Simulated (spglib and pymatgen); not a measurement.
Simulated powder pattern, Cu Kα1, λ = 1.54056 Å (kinematic, ideal powder, no thermal factors, no anomalous dispersion; the 14 strongest lines at most, above 1 %, up to 2θ = 90°):

```
2θ (°)  I/Imax (%)
------  ----------
23.12           29
23.30           17
25.94           15
32.48           20
33.06          100
33.37           26
34.59           11
41.10           15
47.26           20
47.64           14
54.10           15
59.41           11
59.45           22
69.36           11
```

Problem. Which structure gives this pattern?
A. Sr2Bi2O5, P2₁/m (No. 11), a = 7.4060 Å, b = 6.2075 Å, c = 7.6769 Å, α = γ = 90.00°, β = 104.59°
B. FeBiO3, Pnma (No. 62), a = 5.6764 Å, b = 7.7967 Å, c = 5.4363 Å, α = β = γ = 90.00°
C. CoBiO3, Pnma (No. 62), a = 5.5086 Å, b = 7.6292 Å, c = 5.3654 Å, α = β = γ = 90.00°
D. Sr2Co2O5, P1 (No. 1), a = 5.4302 Å, b = 5.5598 Å, c = 8.9435 Å, α = 107.50°, β = 107.21°, γ = 91.47°

Solution. C, CoBiO3, Pnma (No. 62), a = 5.5086 Å, b = 7.6292 Å, c = 5.3654 Å, α = β = γ = 90.00°

Other candidates: FeBiO3, DFT-relaxed, Materials Project mp-645159; Sr2Co2O5, DFT-relaxed, Materials Project mp-556076; Sr2Bi2O5, DFT-relaxed, Materials Project mp-760510.

The structure is the DFT-relaxed one (GGA, GGA+U or r2SCAN) of Materials Project entry mp-1188346. (spglib and pymatgen; tolerance 0.01 Å.)
